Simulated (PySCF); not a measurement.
C2H6Al2Br4, singlet, geometry from GFN2-xTB (such geometries of metal compounds can be far from the true shape), with bond 7-1 at 1.3 times its length. Base run: DF-R2SCAN/STO-3G (PySCF).

Here is a job for PySCF.
```python
from pyscf import gto, scf, dft

mol = gto.Mole()
mol.atom = '''
    Al    1.27850792   -0.00224557   -0.01750719
    Al   -1.28033339    0.00212614    0.07109735
    C    -0.00008614    1.78419474   -0.02789524
    H     0.87773782    2.28582649    0.42987077
    H    -0.84316632    2.28607230    0.49095091
    H    -0.03672415    2.16024312   -1.06329595
    Br    2.83852726   -0.00067011    2.45383449
    Br    2.24117416   -0.00206595   -2.04753026
    C    -0.00806827   -1.78449920   -0.02022255
    H    -0.88134148   -2.27802644    0.45638156
    H     0.84042590   -2.28972051    0.48478620
    H     0.00118816   -2.16567511   -1.05435175
    Br   -2.34405030    0.00780940    2.05132610
    Br   -2.37237413   -0.00457666   -1.89167234
'''
mol.basis = 'sto-3g'
mol.verbose = 4
mol.build()

mf = dft.RKS(mol)
mf.xc = 'r2scan'
mf = mf.density_fit(auxbasis='def2-universal-jkfit')
mf.kernel()
```

Each row names what was changed in the base input (with any setting that the change needs).

```json
[
 {"change": "base", "ΔE vs base (µEh)": "0.0", "SCF cycles": "11", "outcome": "converged"},
 {"change": "level_shift = 0.3 (with mf.max_cycle = 100)", "ΔE vs base (µEh)": "0.0", "SCF cycles": "17", "outcome": "converged"},
 {"change": "level_shift = 0.5 (with mf.max_cycle = 100)", "ΔE vs base (µEh)": "0.0", "SCF cycles": "27", "outcome": "converged"},
 {"change": "diis = off; damp = 0.3 (with mf.diis_start_cycle = 200; with mf.max_cycle = 150)", "ΔE vs base (µEh)": "-", "SCF cycles": "-", "outcome": "cut at the time limit"},
 {"change": "diis_space = 2", "ΔE vs base (µEh)": "0.0", "SCF cycles": "16", "outcome": "converged"},
 {"change": "diis_space = 20", "ΔE vs base (µEh)": "0.0", "SCF cycles": "11", "outcome": "converged"},
 {"change": "init_guess = vsap", "ΔE vs base (µEh)": "0.0", "SCF cycles": "15", "outcome": "converged"},
 {"change": "conv_tol_grad = 1e-3", "ΔE vs base (µEh)": "0.0", "SCF cycles": "11", "outcome": "converged"},
 {"change": "DIIS = ADIIS", "ΔE vs base (µEh)": "0.0", "SCF cycles": "19", "outcome": "converged"},
 {"change": "conv_tol = 1e-7", "ΔE vs base (µEh)": "0.0", "SCF cycles": "10", "outcome": "converged"},
 {"change": "solver = newton", "ΔE vs base (µEh)": "0.0", "SCF cycles": "-", "outcome": "converged"}
]
```
